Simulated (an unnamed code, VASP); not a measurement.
# TiO2 (Anatase): VASP beside the unnamed code, part 2 of 2

Wanted: the spread between two codes on one cell, functional and k mesh.

VASP 6.6.1 and the unnamed code.

So far. Step 4 (Differences): The walks stopped with 0.00 GPa left in the unnamed code and 0.05 GPa in VASP; each walk ends within a tolerance, so the volume difference is uncertain by about these residues over the bulk modulus, most in soft cells.

## 5. VASP: relaxation of cell and atoms, BLYP with D3(BJ)

Level of this step: BLYP with D3(BJ), no spin polarisation; plane waves and PAW (Ti_sv, O) (VASP).

The relaxed volume is the usual yardstick between codes: its relative difference is about their pressure difference at one cell divided by the bulk modulus.

INCAR

```
SYSTEM = TiO2
PREC = Accurate
ENCUT = 560
EDIFF = 1E-06
NELM = 100
ISMEAR = -1
SIGMA = 0.05
LREAL = .FALSE.
ALGO = Normal
GGA = B5
ALDAX = 1
AGGAX = 1
AGGAC = 1
ALDAC = 0
IVDW = 12
VDW_S6 = 1
VDW_S8 = 2.6996
VDW_A1 = 0.4298
VDW_A2 = 4.2359
NBANDS = 30
LASPH = .TRUE.
LORBIT = 11
LWAVE = .FALSE.
LCHARG = .FALSE.
KPAR = 4
IBRION = 2
NSW = 60
ISIF = 3
EDIFFG = -0.01
```

POSCAR

```
TiO2
1.0
   -1.8921000000      1.8921000000      4.7573000000
    1.8921000000     -1.8921000000      4.7573000000
    1.8921000000      1.8921000000     -4.7573000000
Ti O
2 4
Direct
    0.0000000000      0.0000000000      0.0000000000
    0.7500000000      0.2500000000      0.5000000000
    0.2081000000      0.2081000000      0.0000000000
    0.9581000000      0.4581000000      0.5000000000
    0.5419000000      0.0419000000      0.5000000000
    0.7919000000      0.7919000000      0.0000000000
```

KPOINTS

```
Automatic mesh
0
Gamma
7 7 7
0 0 0
```

Potentials, in the order of the species: Ti_sv and O (PBE family, release 64).

Command:

```console
mpirun -np 4 vasp_std
```

Numbers of over 12 decimals in the logs are rounded to 6 here.

The log of the run:

```text
[banner, memory and clock lines left out]
running    4 mpi-ranks, on    1 nodes
[...]
|                                                                             |
|               ----> ADVICE to this user running VASP <----                  |
|                                                                             |
|     You enforced a specific xc type in the INCAR file but a different       |
|     [... a line on the potential file left out ...]
|     I HOPE YOU KNOW WHAT YOU ARE DOING!                                     |
|                                                                             |

 LDA part: xc-table for (Slater(with rela. corr.)+VWN5), standard interpolation
 POSCAR, INCAR and KPOINTS ok, starting setup
[...]
entering main loop
       N       E                     dE             d eps       ncg     rms          rms(c)
DAV:   1     0.704085664773E+03    0.70409E+03   -0.25895E+04  2400   0.197E+03
DAV:   2     0.436463035049E+02   -0.66044E+03   -0.62824E+03  2700   0.566E+02
DAV:   3    -0.651228086864E+02   -0.10877E+03   -0.10627E+03  3432   0.211E+02
DAV:   4    -0.701672699398E+02   -0.50445E+01   -0.50389E+01  3570   0.462E+01
[...]
DAV:  12    -0.516424082368E+02    0.85744E-04   -0.32546E-04  2842   0.222E-01    0.204E-02
DAV:  13    -0.516424133986E+02   -0.51618E-05   -0.25639E-05  3656   0.391E-02    0.108E-02
DAV:  14    -0.516424138404E+02   -0.44174E-06   -0.84144E-06  2772   0.311E-02
   1 F= -.54587278E+02 E0= -.54587278E+02  d E =-.545873E+02
[... from here on, the cycles between the ionic steps are left out ...]
   2 F= -.54577782E+02 E0= -.54577782E+02  d E =0.949561E-02
   3 F= -.54601989E+02 E0= -.54601989E+02  d E =-.147108E-01
   4 F= -.54601987E+02 E0= -.54601987E+02  d E =-.147093E-01
   5 F= -.54602105E+02 E0= -.54602105E+02  d E =-.117471E-03
 trial-energy change:   -0.000117  1 .order   -0.000160   -0.000278   -0.000042
 step:   1.0430(harm=  1.0430)  dis= 0.00153  next Energy=   -54.602151 (dE=-0.164E-03)
 reached required accuracy - stopping structural energy minimisation
```

Hardware: 4 MPI ranks of Intel Xeon 6975P-C (Granite Rapids), shared host.

OUTCAR, selected parts (step 5):

```text
 Edisp (eV)   -2.89626

 Edisp (eV)   -2.89979

  Total      -0.00407    -0.00407    -0.00948     0.00000     0.00000     0.00000
  in kB      -0.09429    -0.09429    -0.21995     0.00000     0.00000     0.00000
  external pressure =       -0.14 kB  Pullay stress =        0.00 kB

 POSITION                                       TOTAL-FORCE (eV/Angst)
 -----------------------------------------------------------------------------------
      1.89840      1.89840     -4.79263         0.000000      0.000000      0.000000
      0.00000      1.89840      2.39632         0.000000      0.000000     -0.000000
      0.00000      0.00000      2.00111        -0.000000      0.000000      0.007548
      0.00000      1.89840      4.39742         0.000000     -0.000000      0.007548
      0.00000      1.89840      0.39521         0.000000     -0.000000     -0.007548
      0.00000      0.00000      7.58416        -0.000000      0.000000     -0.007548
 -----------------------------------------------------------------------------------
    total drift:                               -0.000000      0.000000      0.000000

  FREE ENERGIE OF THE ION-ELECTRON SYSTEM (eV)
  ---------------------------------------------------
  free  energy   TOTEN  =       -54.6021047618 eV

  energy  without entropy=      -54.6021047617  energy(sigma->0) =      -54.60210476

[... 2 parts as in an earlier step ...]

[... 2 further parts left out ...]
[key lines of the parts left out:]
E-fermi :   4.6169
```

## 6. The unnamed code: relaxation of cell and atoms, BLYP with D3(BJ)

The same cell, functional (in two slightly different forms), mesh and smearing now go to the unnamed code, which takes its cutoff from its data sets.

input.yaml

```yaml
crystal:
  lattice:
    - [-1.8921, 1.8921, 4.7573]
    - [1.8921, -1.8921, 4.7573]
    - [1.8921, 1.8921, -4.7573]
  atoms:
    - { symbol: Ti, position: [0.0, 0.0, 0.0] }
    - { symbol: Ti, position: [0.75, 0.25, 0.5] }
    - { symbol: O, position: [0.2081, 0.2081, 0.0] }
    - { symbol: O, position: [0.9581, 0.4581, 0.5] }
    - { symbol: O, position: [0.5419, 0.0419, 0.5] }
    - { symbol: O, position: [0.7919, 0.7919, 0.0] }
hamiltonian:
  xc: blyp
  pseudopotentials: { kind: paw }
  dispersion: d3bj
kpoints:
  mp_grid: { grid: [7, 7, 7] }
scf:
  occupations: { method: fermi_dirac, width: 0.05 }
relax:
  f_tol: 0.01
  max_steps: 60
  cell: { stress_tol: 0.05 }
output:
  forces: true
  stress: true
```

Command:

```console
dft run input.yaml --threads 4 --pin off --max-ram 9216MiB --backend cpu --events-out ev --progress --plain --runs-dir out
```

The log of the run:

```text
[...]
Crystal: 6 atoms, lattice volume = 68.125 Å³
Basis set: ecut = 420 eV, 1315 PW (Γ), FFT grids on a1+a3, a2+a3, a3, exchange–correlation on 54×54×80 points (8 copies of the dense FFT grid, shifted against one another)
Bands: 30, of which v1, the nominal top of the filled ones, is band 24 counted from 1 (23 counted from 0)
Symmetry: 16 space group operations
[...]
cell:  # Å, volume = 68.7331 Å³
    - [-1.896078, 1.896078, 4.779622]
    - [1.896078, -1.896078, 4.779622]
    - [1.896078, 1.896078, -4.779622]
  atoms:
    - { symbol: Ti, position: [0, 0, 0] }
    - { symbol: Ti, position: [0.75, 0.250000, 0.5] }
    - { symbol: O, position: [0.208965, 0.208965, 0] }
    - { symbol: O, position: [0.958965, 0.458965, 0.5] }
    - { symbol: O, position: [0.541035, 0.041035, 0.500000] }
    - { symbol: O, position: [0.791035, 0.791035, 0] }
[key lines of the parts left out:]
SCF converged after 5 iterations
Free energy (F): -7301.323095 eV
Fermi energy:    8.592217 eV
P = ⅓ Tr σ = 0.0193 GPa (0.193 kbar)
```

Elapsed: 6 s, on 4 threads of Arm Neoverse V2, shared host; peak memory 0.41 GiB.

## 7. Side by side

What differs besides the data sets and the points named for the pairs above, as far as they apply: the unnamed code makes its cores anew for this functional, VASP keeps those of its PBE data sets; VASP's log shows a relativistic correction to its local exchange, the unnamed code's none. Total energies have different zeros and are not compared.

The two programs side by side:

| quantity | unnamed code | VASP | difference |
| --- | --- | --- | --- |
| volume (Å³) | 68.73 | 69.09 | -0.52 % |
| edge a after relaxation, in the typed setting (Å) | 5.480 | 5.493 | -0.24 % |

The walks stopped with 0.02 GPa left in the unnamed code and -0.01 GPa in VASP; each walk ends within a tolerance, so the volume difference is uncertain by about these residues over the bulk modulus, most in soft cells.

## 8. Results

* difference in volume (relaxation of cell and atoms, PBE with D3(BJ)): -0.21 %
* difference in volume (relaxation of cell and atoms, BLYP with D3(BJ)): -0.52 %

In words: The difference in volume is -0.52 % (relaxation of cell and atoms, BLYP with D3(BJ)), within the 1.2 % picked in this series as the mark of a large difference, as far as the stopping tolerances let one tell. Such differences can come from data sets, numerical settings and the points named under the comparisons, not from the functional's error against experiment.

[Lines on the potential files, build, host, timing and source positions are cut from VASP's logs without a mark.]

[Logs are printed without paths, hosts, clocks, repeated set-up lines and the standing remarks that a program may print on its own settings, such as how far it seeks lower states.]

[Hosts, paths, dates, database ids (printed as entryN), source tags and the programs' standing remarks are cut or masked in the printed files.]
